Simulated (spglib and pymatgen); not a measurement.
```cif
data_BiFeO3
_chemical_formula_sum 'Fe1 Bi1 O3'
_space_group_name_H-M_alt 'P4mm'
_space_group_IT_number 99
_space_group_name_Hall 'P 4 -2'
_cell_length_a 3.75141
_cell_length_b 3.75141
_cell_length_c 4.87983
_cell_angle_alpha 90.000
_cell_angle_beta 90.000
_cell_angle_gamma 90.000
loop_
_atom_site_label
_atom_site_type_symbol
_atom_site_symmetry_multiplicity
_atom_site_Wyckoff_symbol
_atom_site_fract_x
_atom_site_fract_y
_atom_site_fract_z
_atom_site_occupancy
Fe1 Fe 1 a 0.00000 0.00000 0.47617 1
Bi1 Bi 1 b 0.50000 0.50000 0.04871 1
O1 O 1 a 0.00000 0.00000 0.85631 1
O2 O 2 c 0.00000 0.50000 0.33041 1
```

Q: How many optical modes are there at Γ, of which symmetry, and which show in IR and Raman spectra?

A: Point group 4mm, 5 atoms in the primitive cell, 15 modes. Γ = 4A1 + B1 + 5E. Acoustic: A1 + E. IR active: 3A1 + 4E. Raman active: 3A1 + B1 + 4E. Silent: none. (Labels as in phonopy's character tables, standard setting.)

Q: Can this crystal be polar, piezoelectric or chiral, and how many independent tensor components has it?

A: Point group: 4mm
Centre of inversion: no
Chiral (Sohncke) group: no
Spontaneous polarisation: allowed, components z
Dielectric tensor: 2 independent; non-zero ε11, ε22, ε33
Piezoelectric tensor: 3 independent; non-zero d15, d24, d31, d32, d33
Elastic tensor: 6 independent; non-zero C11, C12, C13, C22, C23, C33, C44, C55, C66

(Cartesian frame: a along x, b in the xy plane; Voigt indices.)

Coordinates from mp-1069079 of the Materials Project (computed, not measured). (spglib and pymatgen; tolerance 0.01 Å.)
